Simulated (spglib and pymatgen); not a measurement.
Space group Pnma (No. 62); a = 7.0070 Å, b = 13.4839 Å, c = 7.1809 Å, α = 90.00°, β = 90.00°, γ = 90.00°

| atom | site | symmetry | x | y | z |
|---|---|---|---|---|---|
| Tb | 8d | 1 | 0.0040 | 0.5965 | 0.1736 |
| Ti | 8d | 1 | 0.1580 | 0.1265 | 0.3300 |
| Ti | 4c | .m. | 0.3302 | 0.2500 | 0.0107 |
| Ge | 8d | 1 | 0.3254 | 0.0425 | 0.0442 |
| Ge | 4c | .m. | 0.1896 | 0.2500 | 0.6295 |
| Ge | 4c | .m. | 0.4595 | 0.2500 | 0.3682 |

Primitive lattice vectors (Å):
```
 7.0070   0.0000   0.0000
 0.0000  13.4839   0.0000
 0.0000   0.0000   7.1809
```

**Question.** Give the reciprocal lattice vectors (with 2π) and the volume of the Brillouin zone.

**Answer.** rows in 1/Å:
```
0.8967  0.0000  0.0000
0.0000  0.4660  0.0000
0.0000  0.0000  0.8750
```

Zone volume 0.3656 Å⁻³.

**Question.** Reduce the Γ-centred 3×2×3 Monkhorst–Pack mesh by symmetry and time reversal: how many points are left?

**Answer.** 8 of 18.

Structure: Materials Project mp-21712, relaxed with DFT. Worked out with spglib and pymatgen to 0.01 Å.
